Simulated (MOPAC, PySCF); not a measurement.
C3H4O, SMILES `O1[C@@H]2[C@H]1C2`, neutral singlet in the gas phase. 

Z-matrix (Å, degrees):
```
C
H 1 1.0841
C 1 1.4314 2 133.27
H 3 1.0841 1 133.28 2 -0.01
O 1 1.4551 2 124.43 3 80.01
C 1 1.5037 2 138.81 5 -174.77
H 6 1.0955 1 116.38 2 18.84
H 6 1.0956 7 116.38 1 147.91
```
Charge 0, multiplicity 1.

All levels are single points at this geometry (PBE-D3(BJ)/def2-TZVP); Pople sets use spherical d functions. Orbital energies aren't observables, and empty levels follow the basis.

SVWN5/6-31G* in PySCF gives dipole (D) = 2.34.

### Question
Estimate the dipole (D) from each of these levels: PBE-D3(BJ)/def2-TZVP in PySCF; BP86/6-31G* in PySCF; M06-2X/6-31G* in PySCF; PBE/6-31G* in PySCF; HF/3-21G in PySCF; HF/6-31G* in PySCF; HF/STO-3G in PySCF; PM6 in MOPAC.

### Answer

| level | dipole (D) |
|---|---|
| PBE-D3(BJ)/def2-TZVP in PySCF | 2.28 |
| BP86/6-31G* in PySCF | 2.30 |
| M06-2X/6-31G* in PySCF | 2.51 |
| PBE/6-31G* in PySCF | 2.27 |
| HF/3-21G in PySCF | 3.10 |
| HF/6-31G* in PySCF | 2.88 |
| HF/STO-3G in PySCF | 1.89 |
| PM6 in MOPAC | 2.77 |
